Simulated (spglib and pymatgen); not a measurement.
Simulated powder pattern, Cu Kα, λ = 1.54184 Å (kinematic, ideal powder, no thermal factors, no anomalous dispersion; the 14 strongest lines at most, above 1 %, up to 2θ = 90°):

```csv
2θ (°),I/Imax (%)
27.23,17
27.48,29
29.27,49
29.70,59
29.93,37
30.33,21
31.54,62
33.58,100
34.46,25
35.42,23
36.00,14
41.35,15
49.60,16
62.24,16
```

Which structure gives this pattern?
A. Sr12Sn4N3, P4/mmm (No. 123), a = b = 5.2510 Å, c = 21.1908 Å, α = β = γ = 90.00°
B. Sr8Co3N8, C2/m (No. 12), a = 18.7184 Å, b = 5.3383 Å, c = 7.4602 Å, α = γ = 90.00°, β = 105.82°
C. Sr2Co2O5, P1 (No. 1), a = 5.4302 Å, b = 5.5598 Å, c = 8.9435 Å, α = 107.50°, β = 107.21°, γ = 91.47°
D. SrCoO3, Pm-3m (No. 221), a = b = c = 3.8851 Å, α = β = γ = 90.00°

B, Sr8Co3N8, C2/m (No. 12), a = 18.7184 Å, b = 5.3383 Å, c = 7.4602 Å, α = γ = 90.00°, β = 105.82°

Other candidates: SrCoO3, DFT-relaxed, Materials Project mp-505766; Sr12Sn4N3, DFT-relaxed, Materials Project mp-1218874; Sr2Co2O5, DFT-relaxed, Materials Project mp-556076.

Coordinates from mp-1030752 of the Materials Project (computed, not measured). (spglib and pymatgen; tolerance 0.01 Å.)
